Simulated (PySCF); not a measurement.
Gas-phase reaction: 2 SnH3F + O2 + 2 F → 2 SnH2F2 + H2O2

Energies from PySCF, thermal terms from the rigid-rotor harmonic-oscillator model, ideal gas at 1 bar. † marks an energy on the PBE0/def2-TZVP geometry and frequencies. MP2 freezes the core. Open shells (unrestricted): O2 (multiplicity 3), F (multiplicity 2); the rest are closed-shell singlets. Spin-orbit splitting is ignored; it lowers the true energy and changes the entropy of F. Sn: scalar-relativistic def2 core potential, no spin-orbit coupling. SnH3F, SnH2F2: computed as isolated molecules; such fragments, hydroxides, amides, oligomers or adducts are transient or little studied in the gas. MP2 isn't extrapolated to the basis-set limit.

```tsv
level	ΔH°(298 K), kJ
BLYP/def2-TZVP†	-901
MP2/def2-TZVPP†	(withheld)
PBE/def2-TZVP†	(withheld)
PBE0/def2-QZVP†	-890
PBE0/def2-SVP†	-829
ωB97M-V/def2-TZVP†	(withheld)
ωB97X-V/def2-TZVP†	-891
```

Task: Some entries are withheld; supply them.

Result: 
- MP2/def2-TZVPP†, ΔH°(298 K), kJ: -958
- PBE/def2-TZVP†, ΔH°(298 K), kJ: -926
- ωB97M-V/def2-TZVP†, ΔH°(298 K), kJ: -906
